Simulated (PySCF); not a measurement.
Gas-phase reaction: 2 CH4 + 3 C2H4 → 2 C4H10 (isobutane)

Computed with PySCF and rigid-rotor harmonic-oscillator thermochemistry at 1 bar. 'Table' is the NASA 1993 thermochemical table (part measured, part estimated). † marks an energy on the PBE0/def2-TZVP geometry and frequencies; other levels use their own. MP2 freezes the core. All species are closed-shell singlets. MP2 isn't extrapolated to the basis-set limit.

MP2/def2-SVP† gives ΔH°(298 K) = -338.1 kJ.

Q: What does PBE0/def2-TZVP give, and where does the table lie?

A: PBE0/def2-TZVP: -307.8 kJ. Table: -278.3 kJ.
